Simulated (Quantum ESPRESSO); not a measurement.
```
InNaRb2F6
1.0
    0.00000     4.43030     4.43030
    4.43030     0.00000     4.43030
    4.43030     4.43030     0.00000
Rb Na In F
2 1 1 6
Direct
  0.75000   0.75000   0.75000
  0.25000   0.25000   0.25000
  0.50000   0.50000   0.50000
  0.00000   0.00000   0.00000
  0.76171   0.23829   0.23829
  0.23829   0.76171   0.76171
  0.23829   0.76171   0.23829
  0.76171   0.23829   0.76171
  0.23829   0.23829   0.76171
  0.76171   0.76171   0.23829
```
The geometry is a computed Materials Project entry, not a measured one. It is Rb2NaInF6 in Fm-3m; whether this form has been observed was not checked. Stability against distortions was not tested.

A lattice sum over point charges, one formal value an element (Rb +1, Na +1, In +3, F -1), with no Sternheimer factor, costs far less than a self-consistent run. Taken along the main axis of each site's self-consistent tensor, it gives:

| site | V along that axis, point charges (a.u.) |
|---|---|
| F (atoms 5, 6, 7, 8, 9, 10) | 0.082 |

Question: How do the values of a PBE PAW density (pw.x of a modified build of Quantum ESPRESSO, JTH datasets) with the all-electron reconstruction of Petrilli and co-workers compare?

Answer: 
```
site  Vzz, PAW (a.u.)  PAW over point charges
----  ---------------  ----------------------
F               0.829                      10
```
  Cores are frozen. Against all-electron runs on small test molecules, this scheme's |Vzz| missed by −6 to +4 % (−29 % in KF) on F.
